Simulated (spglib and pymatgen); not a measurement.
# CdCu$_{2}$GeSe$_{4}$ in I-42m

Space group I-42m (No. 121); a = b = 5.834 Å, c = 11.235 Å, α = β = γ = 90.00°

| atom | site | symmetry | x | y | z |
|---|---|---|---|---|---|
| Cd | 2a | -42m | 0.0000 | 0.0000 | 0.0000 |
| Cu | 4d | -4.. | 0.0000 | 0.5000 | 0.2500 |
| Ge | 2b | -42m | 0.0000 | 0.0000 | 0.5000 |
| Se | 8i | ..m | 0.2315 | 0.2315 | 0.3638 |

Question: List all atoms of the conventional cell.

Answer: 16 atoms, in fractional coordinates:

```tsv
atom	x	y	z
Cd	0.0000	0.0000	0.0000
Cd	0.5000	0.5000	0.5000
Cu	0.0000	0.5000	0.2500
Cu	0.0000	0.5000	0.7500
Cu	0.5000	0.0000	0.2500
Cu	0.5000	0.0000	0.7500
Ge	0.0000	0.0000	0.5000
Ge	0.5000	0.5000	0.0000
Se	0.2315	0.2315	0.3638
Se	0.2315	0.7685	0.6362
Se	0.2685	0.2685	0.8638
Se	0.2685	0.7315	0.1362
Se	0.7315	0.2685	0.1362
Se	0.7315	0.7315	0.8638
Se	0.7685	0.2315	0.6362
Se	0.7685	0.7685	0.3638
```

Structure: Materials Project mp-10967, relaxed with DFT. (spglib and pymatgen; tolerance 0.01 Å.)
